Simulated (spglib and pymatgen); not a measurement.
# La3MnBi5: one structure

The cell below is in an arbitrary setting: basis, origin, orientation and order of atoms are not standard.

```
CELL_PARAMETERS angstrom
     -8.95517    -7.59442    -0.99609
     -1.25743    -9.62981    -6.67444
      3.95538     0.33972     5.24027
ATOMIC_POSITIONS crystal
  Bi 0.73588 0.28529 0.02568
  Bi 0.81674 0.87110 0.44235
  Bi 0.06922 0.36614 0.18987
  Bi 0.40255 0.95195 0.85902
  Bi 0.06922 0.87110 0.19483
  Bi 0.32170 0.36614 0.94235
  Bi 0.40255 0.95195 0.35902
  Bi 0.81674 0.61862 0.68987
  Bi 0.32170 0.61862 0.69483
  Bi 0.73588 0.28529 0.52568
  La 0.44874 0.23910 0.44235
  La 0.68970 0.99814 0.94235
  La 0.68970 0.61862 0.06283
  La 0.44874 0.61862 0.32187
  La 0.06922 0.23910 0.56283
  La 0.06922 0.99814 0.82187
  Mn 0.06922 0.61862 0.19235
  Mn 0.06922 0.61862 0.69235
```

**Question.** Determine the space group and list the independent atoms.

**Answer.** Hexagonal, point group 6/mmm, Pearson symbol hP18; the primitive cell holds 18 atoms. Sites, in one of the equivalent choices of origin:

Space group P6₃/mcm (No. 193); a = b = 9.7796 Å, c = 6.5743 Å, α = β = 90.00°, γ = 120.00°

```json
[
 {"atom": "La", "site": "6g", "symmetry": "m2m", "x": "0.3795", "y": "0.3795", "z": "0.2500"},
 {"atom": "Mn", "site": "2b", "symmetry": "-3.m", "x": "0.0000", "y": "0.0000", "z": "0.0000"},
 {"atom": "Bi", "site": "4d", "symmetry": "3.2", "x": "0.3333", "y": "0.6667", "z": "0.0000"},
 {"atom": "Bi", "site": "6g", "symmetry": "m2m", "x": "0.2525", "y": "0.2525", "z": "0.7500"}
]
```

Coordinates from mp-567915 of the Materials Project (computed, not measured). (spglib and pymatgen; tolerance 0.01 Å.)
